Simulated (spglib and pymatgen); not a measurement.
```
CELL_PARAMETERS angstrom
      3.85138     0.00000     0.00000
      0.00976     4.86729     0.00000
      1.73096     0.04646     5.95327
ATOMIC_POSITIONS crystal
  Mn 0.50808 0.81331 0.24985
  Mn 0.49192 0.18669 0.75015
  C  0.00107 0.31216 0.24988
  C  0.99893 0.68784 0.75012
  O  0.00824 0.57910 0.24883
  O  0.99176 0.42090 0.75117
  O  0.25970 0.17394 0.11595
  O  0.74030 0.82606 0.88405
  O  0.26628 0.81941 0.61562
  O  0.73372 0.18059 0.38438
```

Give it as an XYZ file.


```xyz
10
Lattice="3.8514 0.0000 0.0000 0.0098 4.8673 0.0000 1.7310 0.0465 5.9533" Properties=species:S:1:pos:R:3 pbc="T T T"
Mn     2.3972     3.9702     1.4874
Mn     3.1949     0.9435     4.4658
C      0.4397     1.5310     1.4876
C      5.1524     3.3828     4.4657
O      0.4681     2.8302     1.4814
O      5.1240     2.0836     4.4719
O      1.2026     0.8520     0.6903
O      4.3895     4.0618     5.2630
O      2.0991     4.0169     3.6649
O      3.4930     0.8969     2.2883
```

The structure is the DFT-relaxed one (GGA, GGA+U or r2SCAN) of Materials Project entry mp-1078473. By spglib and pymatgen, symprec 0.01 Å.
